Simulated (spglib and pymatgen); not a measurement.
# Ag4HgGe2S7: a form to analyse

Space group Cc (No. 9); a = 17.832 Å, b = 6.949 Å, c = 10.663 Å, α = 90.00°, β = 93.09°, γ = 90.00°

```tsv
atom	site	symmetry	x	y	z
Ag	4a	1	0.4957	0.3247	0.0007
Ag	4a	1	0.0644	0.6744	0.3871
Ag	4a	1	0.2119	0.6823	0.0978
Ag	4a	1	0.2744	0.1263	0.9454
Ge	4a	1	0.4272	0.1724	0.6705
Ge	4a	1	0.1368	0.1730	0.2445
Hg	4a	1	0.3494	0.3161	0.2871
S	4a	1	0.0308	0.1691	0.0965
S	4a	1	0.1655	0.1329	0.7829
S	4a	1	0.2299	0.3178	0.1411
S	4a	1	0.3349	0.1919	0.5186
S	4a	1	0.3852	0.6797	0.3411
S	4a	1	0.4626	0.1356	0.2045
S	4a	1	0.1115	0.3290	0.4176
```

Primitive lattice vectors (Å):
```
 8.9161  -3.4744   0.0000
 8.9161   3.4744   0.0000
-0.5755   0.0000  10.6471
```

### Question
Give the reciprocal lattice vectors (with 2π) and the volume of the Brillouin zone.

### Answer
rows in 1/Å:
```
 0.3524  -0.9042   0.0190
 0.3524   0.9042   0.0190
 0.0000   0.0000   0.5901
```

Zone volume 0.3760 Å⁻³.

### Question
Reduce the Γ-centred 4×4×2 Monkhorst–Pack mesh by symmetry and time reversal: how many points are left?

### Answer
14 of 32.

Coordinates from mp-542199 of the Materials Project (computed, not measured). Worked out with spglib and pymatgen to 0.01 Å.
